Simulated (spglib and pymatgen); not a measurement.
## InPd$_{3}$ in P4/mmm

Space group P4/mmm (No. 123); a = b = 4.087 Å, c = 3.967 Å, α = β = γ = 90.00°

| atom | site | symmetry | x | y | z |
|---|---|---|---|---|---|
| In | 1a | 4/mmm | 0.0000 | 0.0000 | 0.0000 |
| Pd | 1c | 4/mmm | 0.5000 | 0.5000 | 0.0000 |
| Pd | 2e | mmm. | 0.0000 | 0.5000 | 0.5000 |

Task: Generate every atomic position in the conventional cell.

Result: 4 atoms, in fractional coordinates:

```csv
atom,x,y,z
In,0.0000,0.0000,0.0000
Pd,0.5000,0.5000,0.0000
Pd,0.0000,0.5000,0.5000
Pd,0.5000,0.0000,0.5000
```

Structure: Materials Project mp-510436, relaxed with DFT. By spglib and pymatgen, symprec 0.01 Å.
